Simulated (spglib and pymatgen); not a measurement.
## Sr$_{2}$MnCu$_{2}$(SO)$_{2}$ in I4/mmm

Space group I4/mmm (No. 139); a = 4.114 Å, b = 4.114 Å, c = 17.566 Å, α = 90.00°, β = 90.00°, γ = 90.00°

```
atom  site  symmetry       x       y       z
----  ----  --------  ------  ------  ------
Sr      4e       4mm  0.0000  0.0000  0.0929
Mn      2b     4/mmm  0.0000  0.0000  0.5000
Cu      4d      -4m2  0.0000  0.5000  0.2500
S       4e       4mm  0.0000  0.0000  0.3254
O       4c      mmm.  0.0000  0.5000  0.0000
```

Problem. How many optical modes are there at Γ, of which symmetry, and which show in IR and Raman spectra?

Solution. Point group 4/mmm, 9 atoms in the primitive cell, 27 modes. Γ = 2A1g + B1g + 3Eg + 5A2u + B2u + 6Eu. Acoustic: A2u + Eu. IR active: 4A2u + 5Eu. Raman active: 2A1g + B1g + 3Eg. Silent: B2u. (Labels as in phonopy's character tables, standard setting.)

Problem. State what symmetry allows for the dielectric, piezoelectric and elastic tensors.

Solution. 
| Property | Value |
|---|---|
| Point group | 4/mmm |
| Centre of inversion | yes |
| Chiral (Sohncke) group | no |
| Spontaneous polarisation | forbidden |
| Dielectric tensor | 2 independent; non-zero ε11, ε22, ε33 |
| Piezoelectric tensor | all zero |
| Elastic tensor | 6 independent; non-zero C11, C12, C13, C22, C23, C33, C44, C55, C66 |

(Cartesian frame: a along x, b in the xy plane; Voigt indices.)

Coordinates from mp-551219 of the Materials Project (computed, not measured). Analysis: spglib and pymatgen, 0.01 Å.
